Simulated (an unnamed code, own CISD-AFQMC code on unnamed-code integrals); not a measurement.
C2H3NSi, SMILES `C#C[Si]N` (lower singlet) (charge 0, multiplicity 1). This singlet lies 1.94 eV below the relaxed triplet at the level B3LYP/cc-pVTZ // PBE0-D3(BJ)/def2-TZVP (unnamed code).

Cartesian coordinates (Å):
SMILES: C#C[Si]N
```xyz
7

C      2.1271     0.0807     0.1151
C      0.9947    -0.2362    -0.1754
Si    -0.6167    -0.9066    -0.8123
N     -1.6399     0.0330     0.1763
H      3.1197     0.3675     0.3792
H     -2.6426    -0.0505     0.1208
H     -1.3423     0.7122     0.8599
```
Charge 0, spin multiplicity 1.

Frozen-core energies in cc-pVDZ from the unnamed code at a geometry from PBE0-D3(BJ)/def2-TZVP; the HF reference has <S^2> = 0.00 and the T1 diagnostic is 0.017.

| level | energy (Ha) | difference from CCSDT(Q) (mHa) |
|---|---|---|
| HF | -420.80915 | 556.80 |
| MP2 | -421.30892 | 57.04 |
| CCSD | -421.34190 | 24.06 |
| CCSD(T) | -421.36299 | 2.96 |
| CCSDT | -421.36386 | 2.10 |
| phaseless AFQMC, CISD trial (own CISD-AFQMC code on the unnamed code integrals; ±0.40 mHa) | -421.36517 | 0.79 |
| CCSDT(Q) | -421.36596 | 0.00 |
